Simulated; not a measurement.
Rows from a G0W0 calculation on Al5GaP6 (zincblende [001] superlattice) (G0W0 on PBEsol, plane waves, PAW; PAW set soft_1; 4×4×2 mesh, 258 empty bands, screening to 60 eV, PAW set soft_1 files), in eV. Spin-orbit coupling is left out.

```csv
row,Σx,Σc,Vxc,Z
A,-6.29,-3.68,-10.43,0.79
B,-15.55,2.40,-12.77,0.74
C,-15.55,2.44,-12.71,0.74
D,-5.46,-3.62,-9.42,0.79
E,-16.11,1.75,-14.12,0.77
F,-5.59,-3.48,-9.41,0.79
```

**Question.** Which rows are filled states and which are empty ones, and how can one tell?

Filled: B, C and E. Empty: A, D and F. The sign of Σc tells: for a filled state bare exchange, which holds its interaction with itself, lies below Vxc (Σx − Vxc is -2.0 eV or lower here) and screening gives part back as a positive Σc. For an empty state Σx lies above Vxc (+3.8 eV or more) and the Coulomb hole leaves Σc negative.

Run time: 21 s on 1 × NVIDIA H100 80GB HBM3 (shared by up to 6 runs) with 3 threads of AMD EPYC 7R13 (Zen 3), shared host (G0W0, PBEsol, Al5GaP6, 12 atoms, k-mesh 4×4×2, cutoff 420 eV, 258 empty bands, screening cutoff 60 eV, contour deformation).

[Paths, hosts, dates, memory and timing lines, banners, echoed tables and standing remarks are left out of the program output.]

[Logs are printed without paths, hosts, clocks, repeated set-up lines and the standing remarks that a program may print on its own settings, such as how far it seeks lower states.]

[Runs of the session that timed out or met a known fault of the program may be left out.]

[Cells called generated may have been cut or substituted from an entry of the Crystallography Open Database or the Materials Project.]

[Hosts, paths, dates, database ids (printed as entryN), source tags and the programs' standing remarks are cut or masked in the printed files.]
